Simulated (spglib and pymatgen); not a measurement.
AlBiSeCl4: a form to analyse

This cell was written in a non-standard basis with a shifted origin.

```cif
data_Al4Bi4Cl16Se4
_chemical_formula_sum 'Al4 Bi4 Cl16 Se4'
_space_group_name_H-M_alt 'P 1'
_space_group_IT_number 1
_cell_length_a 10.37759
_cell_length_b 10.37758
_cell_length_c 16.75125
_cell_angle_alpha 36.188
_cell_angle_beta 86.745
_cell_angle_gamma 107.625
loop_
_space_group_symop_operation_xyz
  'x, y, z'
loop_
_atom_site_label
_atom_site_type_symbol
_atom_site_fract_x
_atom_site_fract_y
_atom_site_fract_z
_atom_site_occupancy
Al1 Al 0.23193 0.72819 0.99316 1
Al2 Al 0.62709 0.83419 0.13774 1
Al3 Al 0.78598 0.74250 0.83427 1
Al4 Al 0.93056 0.67740 0.43911 1
Bi1 Bi 0.45527 0.11937 0.32416 1
Bi2 Bi 0.57391 0.61317 0.63658 1
Bi3 Bi 0.11698 0.35002 0.78109 1
Bi4 Bi 0.42940 0.89972 0.66245 1
Cl1 Cl 0.67684 0.72616 0.07667 1
Cl2 Cl 0.83287 0.45435 0.44574 1
Cl3 Cl 0.99577 0.07765 0.71554 1
Cl4 Cl 0.72971 0.36253 0.07373 1
Cl5 Cl 0.18927 0.94219 0.28635 1
Cl6 Cl 0.56713 0.70407 0.88402 1
Cl7 Cl 0.48041 0.46953 0.39645 1
Cl8 Cl 0.50836 0.02294 0.04005 1
Cl9 Cl 0.86949 0.43591 0.66928 1
Cl10 Cl 0.83161 0.90215 0.35487 1
Cl11 Cl 0.14769 0.60127 0.93689 1
Cl12 Cl 0.23856 0.42734 0.20295 1
Cl13 Cl 0.82671 0.77715 0.68759 1
Cl14 Cl 0.07917 0.79341 0.03389 1
Cl15 Cl 0.46210 0.11614 0.77431 1
Cl16 Cl 0.86655 0.11633 0.03879 1
Se1 Se 0.66976 0.13202 0.41625 1
Se2 Se 0.20907 0.85343 0.58426 1
Se3 Se 0.31965 0.37865 0.87694 1
Se4 Se 0.37708 0.61818 0.52683 1
```

Task: What is the symmetry of this crystal? Give space group, standard cell and sites.

Result: Tetragonal, point group -4, Pearson symbol tI56; the primitive cell holds 28 atoms. Sites, in one of the equivalent choices of origin:

Space group I-4 (No. 82); a = 12.2545 Å, b = 12.2545 Å, c = 11.4207 Å, α = 90.00°, β = 90.00°, γ = 90.00°

```json
[
 {"atom": "Al", "site": "8g", "symmetry": "1", "x": "0.3024", "y": "0.4277", "z": "0.2856"},
 {"atom": "Bi", "site": "8g", "symmetry": "1", "x": "0.3438", "y": "0.0593", "z": "0.1293"},
 {"atom": "Se", "site": "8g", "symmetry": "1", "x": "0.3537", "y": "0.0553", "z": "0.3795"},
 {"atom": "Cl", "site": "8g", "symmetry": "1", "x": "0.0510", "y": "0.6406", "z": "0.1368"},
 {"atom": "Cl", "site": "8g", "symmetry": "1", "x": "0.8488", "y": "0.1074", "z": "0.0744"},
 {"atom": "Cl", "site": "8g", "symmetry": "1", "x": "0.2994", "y": "0.3187", "z": "0.1359"},
 {"atom": "Cl", "site": "8g", "symmetry": "1", "x": "0.0814", "y": "0.1349", "z": "0.2704"}
]
```

The structure is the DFT-relaxed one (GGA, GGA+U or r2SCAN) of Materials Project entry mp-637206. By spglib and pymatgen, symprec 0.01 Å.
